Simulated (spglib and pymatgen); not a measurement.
Simulated powder pattern, Cu Kα, λ = 1.54184 Å (kinematic, ideal powder, no thermal factors, no anomalous dispersion; the 14 strongest lines at most, above 1 %, up to 2θ = 90°):

```csv
2θ (°),I/Imax (%)
24.22,24
28.04,15
31.43,100
34.52,64
42.61,18
45.04,11
47.37,20
53.90,50
59.92,19
61.84,7.0
63.74,9.8
67.43,16
76.28,17
81.42,20
```

Which structure gives this pattern?
A) Pr2AlSi, Amm2 (No. 38), a = 4.1270 Å, b = 4.5238 Å, c = 11.3952 Å, α = β = γ = 90.00°
B) PrSiIr, P2₁3 (No. 198), a = b = c = 6.3648 Å, α = β = γ = 90.00°
C) Pr(SiRh)2, I4/mmm (No. 139), a = b = 4.1065 Å, c = 10.1823 Å, α = β = γ = 90.00°
D) Pr(CoSi)2, I4/mmm (No. 139), a = b = 3.9380 Å, c = 10.0275 Å, α = β = γ = 90.00°

B, PrSiIr, P2₁3 (No. 198), a = b = c = 6.3648 Å, α = β = γ = 90.00°

Other candidates: Pr(CoSi)2, DFT-relaxed, Materials Project mp-5112; Pr2AlSi, DFT-relaxed, Materials Project mp-1219910; Pr(SiRh)2, DFT-relaxed, Materials Project mp-4815.

The structure is the DFT-relaxed one (GGA, GGA+U or r2SCAN) of Materials Project entry mp-1209346. By spglib and pymatgen, symprec 0.01 Å.
